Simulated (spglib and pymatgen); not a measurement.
## Sr(AlAu)2: one structure

Consider the following.

```yaml
crystal:
  lattice:
    - [4.48782, 0.00000, 0.00000]
    - [0.00000, 4.48782, 0.00000]
    - [0.00000, 0.00000, 10.53942]
  atoms:
    - { symbol: Sr, position: [0.00000, 0.50000, 0.24885] }
    - { symbol: Sr, position: [0.50000, 0.00000, 0.75115] }
    - { symbol: Al, position: [0.00000, 0.00000, 0.50000] }
    - { symbol: Al, position: [0.50000, 0.50000, 0.50000] }
    - { symbol: Al, position: [0.00000, 0.50000, 0.87565] }
    - { symbol: Al, position: [0.50000, 0.00000, 0.12435] }
    - { symbol: Au, position: [0.00000, 0.00000, 0.00000] }
    - { symbol: Au, position: [0.50000, 0.50000, 0.00000] }
    - { symbol: Au, position: [0.00000, 0.50000, 0.62891] }
    - { symbol: Au, position: [0.50000, 0.00000, 0.37109] }
```

**Question.** Find the space group, the conventional cell and the occupied Wyckoff positions.

**Answer.** Tetragonal, point group 4/mmm, Pearson symbol tP10; the primitive cell holds 10 atoms. Sites, in one of the equivalent choices of origin:

Space group P4/nmm, origin choice 1 (No. 129); a = b = 4.488 Å, c = 10.539 Å, α = β = γ = 90.00°

```csv
atom,site,symmetry,x,y,z
Sr,2c,4mm,0.0000,0.5000,0.2488
Al,2b,-4m2,0.5000,0.5000,0.5000
Al,2c,4mm,0.5000,0.0000,0.1244
Au,2a,-4m2,0.0000,0.0000,0.0000
Au,2c,4mm,0.5000,0.0000,0.3711
```

Coordinates from mp-1079278 of the Materials Project (computed, not measured). Worked out with spglib and pymatgen to 0.01 Å.
